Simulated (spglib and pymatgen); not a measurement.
# KBaLaWO$_{6}$: one structure

This cell was written in a non-standard basis with a shifted origin.

```cif
data_BaKLaO6W
_chemical_formula_sum 'Ba1 K1 La1 O6 W1'
_space_group_name_H-M_alt 'P 1'
_space_group_IT_number 1
_cell_length_a 10.64192
_cell_length_b 6.14411
_cell_length_c 6.14412
_cell_angle_alpha 60.000
_cell_angle_beta 30.000
_cell_angle_gamma 73.221
loop_
_space_group_symop_operation_xyz
  'x, y, z'
loop_
_atom_site_label
_atom_site_type_symbol
_atom_site_fract_x
_atom_site_fract_y
_atom_site_fract_z
_atom_site_occupancy
Ba1 Ba 0.42379 0.51389 0.22281 1
K1 K 0.92379 0.01389 0.72281 1
La1 La 0.17379 0.76389 0.97281 1
O1 O 0.89928 0.48938 0.79634 1
O2 O 0.89928 0.48938 0.24732 1
O3 O 0.44830 0.48938 0.69830 1
O4 O 0.89928 0.03840 0.24732 1
O5 O 0.44830 0.03840 0.14928 1
O6 O 0.44830 0.03840 0.69830 1
W1 W 0.67379 0.26389 0.47281 1
```

**Question.** Find the space group, the conventional cell and the occupied Wyckoff positions.

**Answer.** Cubic, point group -43m, Pearson symbol cF40; the primitive cell holds 10 atoms. Sites, in one of the equivalent choices of origin:

Space group F-43m (No. 216); a = 8.689 Å, b = 8.689 Å, c = 8.689 Å, α = 90.00°, β = 90.00°, γ = 90.00°

```csv
atom,site,symmetry,x,y,z
K,4c,-43m,0.2500,0.2500,0.2500
Ba,4d,-43m,0.7500,0.7500,0.7500
La,4a,-43m,0.0000,0.0000,0.0000
W,4b,-43m,0.5000,0.5000,0.5000
O,24f,2.mm,0.0000,0.0000,0.2745
```

Coordinates from mp-1519457 of the Materials Project (computed, not measured). By spglib and pymatgen, symprec 0.01 Å.
